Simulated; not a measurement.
HNa, charge +1, doublet, at a GFN2-xTB geometry (such geometries of metal compounds can be far from the true shape) (a state made from the parent by changing its charge; the spin is typed, not shown lowest); REVPBE/def2-SVP.

The program was given this input:
Input for the program:
```yaml
crystal:
  periodic: [false, false, false]
  atoms:
    - {symbol: Na, position_ang: [-0.00000000, -0.00000000, -0.20220570]}
    - {symbol: H, position_ang: [0.00000000, 0.00000000, 2.22426270]}
basis:
  gaussian:
    orbitals: def2-SVP
hamiltonian:
  xc: revpbe
total_charge: 1
magnetization: {spin_polarized: true, initial_magnetization: 1}
```

What the program printed (banner, timings and long lists left out):

```
Functional definition: revPBE
186 factors; integrals over basis functions are off by at most 7.7e-4 eV
mean field evaluation 1: about -4421.3948 eV, gradient 3.1e0 eV
mean field evaluation 2: about -4421.5310 eV, gradient 5.9e-1 eV
mean field evaluation 4: about -4421.5366 eV, gradient 1.3e-2 eV
mean field evaluation 8: about -4421.5367 eV, gradient 9.4e-6 eV
mean field -4421.53665116 eV, -162.4884749050 hartree, gradient 9.6e-6 eV, S^2 0.750001; 0 other end points of the search recorded, 0 dependent functions left out
reference -4421.53672310 eV, -162.4884775488 hartree; 6, 5 occupied and 14, 15 virtual orbitals, 186 factors
Total energy: -4421.53672310 eV, -162.4884775488 hartree
```
